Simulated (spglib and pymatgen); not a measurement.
Space group P-62m (No. 189); a = b = 7.8026 Å, c = 3.6142 Å, α = β = 90.00°, γ = 120.00°

```tsv
atom	site	symmetry	x	y	z
Hf	3g	m2m	0.3886	0.3886	0.5000
Hf	3f	m2m	0.0000	0.2334	0.0000
Co	1b	-62m	0.0000	0.0000	0.5000
Bi	2c	-6..	0.3333	0.6667	0.0000
```

### Question
Compute the powder pattern for neutron radiation (λ = 1.5401 Å).

### Answer
Simulated powder pattern, neutron, λ = 1.5401 Å (kinematic, ideal powder, no thermal factors, coherent scattering alone; the 30 strongest lines at most, above 1 %, up to 2θ = 90°):

```
2θ (°)  I/Imax (%)         hkl
------  ----------  ----------
33.77          100  (1 1 -2 1)
35.10           64  (2 1 -3 0)
36.36           54  (2 0 -2 1)
39.98           40  (3 0 -3 0)
43.33           41  (2 1 -3 1)
46.50          8.5  (2 2 -4 0)
48.52          8.3  (3 1 -4 0)
50.44           26      (0002)
55.14           21  (3 1 -4 1)
59.57          5.6  (3 2 -5 0)
60.42          8.5  (4 0 -4 1)
62.93           48  (2 1 -3 2)
62.96           18  (4 1 -5 0)
65.44           48  (3 2 -5 1)
66.23           35  (3 0 -3 2)
68.67           48  (4 1 -5 1)
69.47           11  (5 0 -5 0)
71.03          8.9  (2 2 -4 2)
72.59          9.0  (3 1 -4 2)
72.62          8.7  (3 3 -6 0)
74.17           13  (4 2 -6 0)
74.94          6.5  (5 0 -5 1)
78.77          5.9  (5 1 -6 0)
79.52           23  (4 2 -6 1)
81.76          7.5  (3 2 -5 2)
83.98           24  (1 1 -2 3)
84.76           25  (4 1 -5 2)
85.47           15  (2 0 -2 3)
87.77          6.9  (4 3 -7 0)
89.94           15  (2 1 -3 3)
```

The structure is the DFT-relaxed one (GGA, GGA+U or r2SCAN) of Materials Project entry mp-31383. Worked out with spglib and pymatgen to 0.01 Å.
